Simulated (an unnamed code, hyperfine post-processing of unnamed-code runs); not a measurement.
# Reading the 1H spectrum of SrNi2P2H4O10

Calculated values: DFT, PBEsol+U, plane-wave PAW, default files (PAW set soft_2), collinear spin, scalar-relativistic (unnamed code), contact and point-dipole shifts scaled to 320 K with Θ = 0 K (a pure Curie law); spin-only moments, above the ordering temperature.

```cif
data_structure
_symmetry_space_group_name_H-M 'P 1'
_symmetry_Int_Tables_number 1
_cell_length_a 5.3745
_cell_length_b 5.3745
_cell_length_c 7.3776
_cell_angle_alpha 109.791
_cell_angle_beta 109.791
_cell_angle_gamma 68.450
_cell_volume 180.83
loop_
_atom_site_label
_atom_site_type_symbol
_atom_site_fract_x
_atom_site_fract_y
_atom_site_fract_z
_atom_site_occupancy
Sr1 Sr 0.00000 0.00000 0.00000 1
Ni2 Ni 0.50000 0.00000 0.50000 1
Ni3 Ni 0.00000 0.50000 0.50000 1
P4 P 0.58751 0.58751 0.77791 1
P5 P 0.41249 0.41249 0.22209 1
O6 O 0.81418 0.81418 0.36119 1
O7 O 0.18582 0.18582 0.63881 1
O8 O 0.70269 0.70269 0.66214 1
O9 O 0.29731 0.29731 0.33786 1
O10 O 0.70662 0.70662 0.99843 1
O11 O 0.29338 0.29338 0.00157 1
O12 O 0.73281 0.30737 0.27213 1
O13 O 0.69263 0.26719 0.72787 1
O14 O 0.26719 0.69263 0.72787 1
O15 O 0.30737 0.73281 0.27213 1
H16 H 0.74452 0.74452 0.20446 1
H17 H 0.25548 0.25548 0.79554 1
H18 H 0.92622 0.92622 0.36588 1
H19 H 0.07378 0.07378 0.63412 1
```

1H MAS at 9.4 T (400.2 MHz), 60 kHz, 320 K; contact and dipolar shift alone, no orbital or quadrupolar part; lines under 1.5 % of the strongest are left out. NMR lines, with heights relative to the strongest:

| position (ppm) | intensity |
| --- | --- |
| -919.4 | 1.9 |
| -769.5 | 6.8 |
| -677.9 | 3.6 |
| -619.6 | 19 |
| -527.9 | 17 |
| -469.7 | 39 |
| -378.0 | 44 |
| -319.7 | 41 |
| -228.1 | 100 |
| -169.8 | 51 |
| -78.2 | 71 |
| -19.9 | 62 |
| 71.7 | 71 |
| 130.0 | 52 |
| 221.6 | 47 |
| 279.9 | 42 |
| 371.5 | 21 |
| 429.8 | 39 |
| 521.5 | 5.4 |
| 579.7 | 19 |
| 729.7 | 6.5 |
| 879.6 | 1.8 |

**Question.** Which lines are isotropic ones rather than spinning sidebands, and which H atoms give them?

Sidebands are spaced by 150 ppm (the spinning rate over the resonance of 400.2 MHz). An isotropic line need not be the tallest: it is the area-weighted centre of its own family of sidebands, and the one that stays put when the rate is changed. Isotropic shifts: -78 ppm for atom 16 and the 1 atom equivalent to it (2 Ni through links of 113° (2)), reduced anisotropy 511 ppm; -20 ppm for atom 18 and the 1 atom equivalent to it (2 Ni through links of 118° (2)), reduced anisotropy -711 ppm. The families' total areas stand as 1:1; where areas are equal the match rests on the calculation.

Measured cost of this study's runs, whether or not they are used above (unnamed code, SrNi2P2H4O10, 19 atoms, cutoff 420 eV), all on 4 threads of Arm Neoverse V1, shared host:

| run | level | k-mesh | runs | wall time |
| --- | --- | --- | --- | --- |
| relaxation of atoms and fields at the nuclei | PBEsol+U, spin-polarised | 4×4×3 | 1 | 1.7 min |
| SCF and fields at the nuclei | PBEsol+U, spin-polarised | 5×5×4 | 2 | 44 to 70 s each |
| SCF and fields at the nuclei | PBEsol, spin-polarised | 5×5×4 | 1 | 36 s |
| SCF and fields at the nuclei | LDA+U, spin-polarised | 5×5×4 | 1 | 37 s |
| SCF and fields at the nuclei (altered settings) | PBEsol+U, spin-polarised | 5×5×4 | 1 | 36 s |

[Logs are printed without paths, hosts, clocks, repeated set-up lines and the standing remarks that a program may print on its own settings, such as how far it seeks lower states.]

[Hosts, paths, dates, database ids (printed as entryN), source tags and the programs' standing remarks are cut or masked in the printed files.]
